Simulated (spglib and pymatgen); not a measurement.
Ho: one structure

```cif
data_Ho9
_chemical_formula_sum 'Ho9'
_space_group_name_H-M_alt 'R-3m :H'
_space_group_IT_number 166
_space_group_name_Hall '-R 3 2"'
_cell_length_a 3.56803
_cell_length_b 3.56803
_cell_length_c 25.37894
_cell_angle_alpha 90.000
_cell_angle_beta 90.000
_cell_angle_gamma 120.000
loop_
_atom_site_label
_atom_site_type_symbol
_atom_site_symmetry_multiplicity
_atom_site_Wyckoff_symbol
_atom_site_fract_x
_atom_site_fract_y
_atom_site_fract_z
_atom_site_occupancy
Ho1 Ho 3 a 0.00000 0.00000 0.00000 1
Ho2 Ho 6 c 0.00000 0.00000 0.22193 1
```

Which lines does a powder of this crystal give with Cu Kα radiation (λ = 1.54184 Å)?

Simulated powder pattern, Cu Kα, λ = 1.54184 Å (kinematic, ideal powder, no thermal factors, no anomalous dispersion; the 30 strongest lines at most, above 1 %, up to 2θ = 90°):

```tsv
2θ (°)	I/Imax (%)	hkl
29.11	37	(1 0 -1 1)
29.76	15	(0 1 -1 2)
31.73	49	(0009)
32.22	100	(1 0 -1 4)
33.97	89	(0 1 -1 5)
38.27	7.9	(1 0 -1 7)
40.76	15	(0 1 -1 8)
46.29	11	(1 0 -1 10)
49.29	3.7	(0 1 -1 11)
51.21	39	(1 1 -2 0)
55.69	21	(1 0 -1 13)
59.08	19	(0 1 -1 14)
59.99	4.9	(0 2 -2 1)
60.35	2.0	(2 0 -2 2)
61.51	45	(1 1 -2 9)
61.80	16	(0 2 -2 4)
62.88	15	(2 0 -2 5)
66.29	6.0	(0 0 0 18)
67.42	3.3	(2 0 -2 8)
69.99	2.8	(0 1 -1 17)
71.49	3.1	(0 2 -2 10)
77.92	2.6	(1 0 -1 19)
79.04	7.7	(0 2 -2 13)
81.93	7.4	(2 0 -2 14)
82.72	4.0	(2 1 -3 1)
83.04	1.7	(1 2 -3 2)
84.32	13	(2 1 -3 4)
85.27	13	(1 2 -3 5)
88.36	17	(1 1 -2 18)
89.40	3.3	(1 2 -3 8)
```

Coordinates from mp-10659 of the Materials Project (computed, not measured). By spglib and pymatgen, symprec 0.01 Å.
